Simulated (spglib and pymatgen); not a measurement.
The cell below is in an arbitrary setting: basis, origin, orientation and order of atoms are not standard.

```cif
data_C4B4Nd2
_chemical_formula_sum 'B4 C4 Nd2'
_space_group_name_H-M_alt 'P 1'
_space_group_IT_number 1
_cell_length_a 7.60650
_cell_length_b 8.51780
_cell_length_c 6.60480
_cell_angle_alpha 140.842
_cell_angle_beta 54.842
_cell_angle_gamma 90.000
loop_
_space_group_symop_operation_xyz
  'x, y, z'
loop_
_atom_site_label
_atom_site_type_symbol
_atom_site_fract_x
_atom_site_fract_y
_atom_site_fract_z
_atom_site_occupancy
B1 B 0.40063 0.50192 0.03854 1
B2 B 0.90063 0.22674 0.76336 1
B3 B 0.12545 0.50192 0.03854 1
B4 B 0.62545 0.77710 0.31372 1
C1 C 0.92412 0.50192 0.03854 1
C2 C 0.60196 0.50192 0.03854 1
C3 C 0.42412 0.17976 0.71638 1
C4 C 0.10196 0.82408 0.36070 1
Nd1 Nd 0.26304 0.50192 0.53854 1
Nd2 Nd 0.76304 0.50192 0.53854 1
```

Problem. What is the symmetry of this crystal? Give space group, standard cell and sites.

Solution. Tetragonal, point group 4/mmm, Pearson symbol tP10; the primitive cell holds 10 atoms. Sites, in one of the equivalent choices of origin:

Space group P4/mbm (No. 127); a = 5.379 Å, b = 5.379 Å, c = 3.833 Å, α = 90.00°, β = 90.00°, γ = 90.00°

```csv
atom,site,symmetry,x,y,z
Nd,2a,4/m..,0.0000,0.0000,0.0000
B,4h,m.2m,0.1376,0.3624,0.5000
C,4h,m.2m,0.3389,0.1611,0.5000
```

Structure: Materials Project mp-5765, relaxed with DFT. By spglib and pymatgen, symprec 0.01 Å.
